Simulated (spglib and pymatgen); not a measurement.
## NbPd3: one structure

The cell below is in an arbitrary setting: basis, origin, orientation and order of atoms are not standard.

```xyz
4
Lattice="-6.8413 4.2146 -3.9182 -4.6054 1.5312 -0.5101 -0.1486 4.8014 -0.8592" Properties=species:S:1:pos:R:3 pbc="T T T"
Nb    -4.5676     5.8444    -2.1881
Pd    -6.7997     6.3685    -3.8048
Pd    -9.0281     4.7334    -3.6303
Pd    -6.7959     4.2093    -2.0136
```

Question: What is the symmetry of this crystal? Give space group, standard cell and sites.

Answer: Tetragonal, point group 4/mmm, Pearson symbol tI8; the primitive cell holds 4 atoms. Sites, in one of the equivalent choices of origin:

Space group I4/mmm (No. 139); a = 3.9165 Å, b = 3.9165 Å, c = 8.0361 Å, α = 90.00°, β = 90.00°, γ = 90.00°

| atom | site | symmetry | x | y | z |
|---|---|---|---|---|---|
| Nb | 2a | 4/mmm | 0.0000 | 0.0000 | 0.0000 |
| Pd | 2b | 4/mmm | 0.0000 | 0.0000 | 0.5000 |
| Pd | 4d | -4m2 | 0.0000 | 0.5000 | 0.2500 |

Structure: Materials Project mp-1135, relaxed with DFT. Worked out with spglib and pymatgen to 0.01 Å.
